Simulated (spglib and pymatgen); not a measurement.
Film: NaLu(Pd3O4)2, Pm-3 (No. 200), a = b = c = 5.8168 Å, α = β = γ = 90.00°.

Substrate: Pt, Fm-3m (No. 225), a = b = c = 3.9432 Å, α = β = γ = 90.00°; face (001).

Problem. Find a small coincidence cell for low-index faces of NaLu(Pd3O4)2 on Pt (001), and its misfit.

Solution. One answer among several that fit: lattice matching after Zur and McGill, cells up to 250 Å², about 3 % in length and 1 % in angle, strain as put on the film; geometry alone, chemistry at the interface ignored.

| film face | film meshes | substrate meshes | area (Å²) | side 1 (Å) | side 2 (Å) | angle (°) | strain 1 (%) | strain 2 (%) |
|---|---|---|---|---|---|---|---|---|
| (001) | 2 | 9 | 70.0 | 8.36 | 8.36 | 90.0 | +1.7 | +1.7 |
| (110) | none | – | – | – | – | – | – | – |
| (111) | 2 | 15 | 116.6 | 8.36 | 13.94 | 90.0 | +1.7 | -2.2 |
| (211) | none | – | – | – | – | – | – | – |

Pt: Coordinates from mp-126 of the Materials Project (computed, not measured).

Structure: Materials Project mp-6533, relaxed with DFT. (spglib and pymatgen; tolerance 0.01 Å.)
